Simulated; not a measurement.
Input (HF/def2-QZVPP):
A basis named .json is the Basis Set Exchange file of that set.

Input for the program:
```yaml
crystal:
  periodic: [false, false, false]
  atoms:
    - {symbol: Pb, position_ang: [0.00598624, -0.00793743, 0.79534056]}
    - {symbol: Br, position_ang: [1.21098420, -1.82920560, -0.95920018]}
    - {symbol: Br, position_ang: [-1.22500910, 1.84780187, -0.90416912]}
basis:
  gaussian:
    orbitals: def2-QZVPP.json
hamiltonian:
  xc: hf
total_charge: -1
magnetization: {spin_polarized: true, initial_magnetization: 1}
```

Output:

```
Functional definition: HF
integrals: 0.24 GiB planned
1858 factors; their error is unknown
mean field: 1.76 GiB planned
mean field evaluation 1: about -145223.4936 eV, gradient 1.0e1 eV
mean field evaluation 2: about -145224.0709 eV, gradient 7.0e0 eV
mean field evaluation 4: about -145224.2795 eV, gradient 7.0e-1 eV
mean field evaluation 8: about -145224.2904 eV, gradient 4.8e-2 eV
mean field evaluation 16: about -145225.1582 eV, gradient 1.0e1 eV
mean field evaluation 32: about -145224.4683 eV, gradient 1.3e-1 eV
mean field -145225.96011960 eV, -5336.9555967041 hartree, gradient 1.9e-5 eV, S^2 0.761232; 0 other end points of the search recorded, 0 dependent functions left out
reference -145225.96011960 eV, -5336.9555967041 hartree; 47, 46 occupied and 213, 214 virtual orbitals, 1858 factors
Total energy: -145225.96011960 eV, -5336.9555967041 hartree
```
